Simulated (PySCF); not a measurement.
Gas-phase reaction: 3 COS = CS₂ + SO + 2 CO

Computed with PySCF and rigid-rotor harmonic-oscillator thermochemistry at 1 bar. Table values come from the NASA 1993 polynomials. † marks an energy on the PBE0/def2-TZVP geometry and frequencies. Open shells (unrestricted): SO (multiplicity 3); the rest are closed-shell singlets. The table's entry may be an old estimate for SO (not checked at source).

ωB97X-V/def2-TZVP† gives ΔH°(298 K) = 345.2 kJ.

Q: What does PBE/def2-TZVP† give, and where does the table lie?

A: PBE/def2-TZVP†: 402.4 kJ. Table: 316.1 kJ.
